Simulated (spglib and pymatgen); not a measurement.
Space group P2₁/m (No. 11); a = 4.3754 Å, b = 3.7582 Å, c = 6.1493 Å, α = γ = 90.00°, β = 108.65°

```tsv
atom	site	symmetry	x	y	z
Sm	2e	m	0.3333	0.7500	0.1908
H	2e	m	0.0202	0.2500	0.4257
O	2e	m	0.2362	0.2500	0.9542
O	2e	m	0.2460	0.2500	0.4389
```

Task: Which reflections appear in the electron diffraction pattern down [211]?

Result: one of each Friedel pair, out to 0.98 1/Å (kinematic intensities, thin crystal, no double diffraction; above 0.5 % of the strongest):

```
hkl      g (1/Å)  d (Å)  I (%)
-------  -------  -----  -----
0 1 -1     0.317  3.158    100
1 0 -2     0.351  2.851     59
1 -1 -1    0.363  2.753     65
1 1 -3     0.561  1.783     51
1 -2 0     0.584  1.712    8.7
0 2 -2     0.633  1.579    5.4
2 -1 -3    0.640  1.562     11
2 0 -4     0.702  1.425     14
2 -2 -2    0.727  1.376    9.5
1 2 -4     0.841  1.189     37
1 -3 1     0.867  1.154    0.5
2 1 -5     0.880  1.136     17
0 3 -3     0.950  1.053    4.0
3 -1 -5    0.966  1.035    2.8
3 -2 -4    0.980  1.020    2.6
```

Structure: Materials Project mp-1101397, relaxed with DFT. By spglib and pymatgen, symprec 0.01 Å.
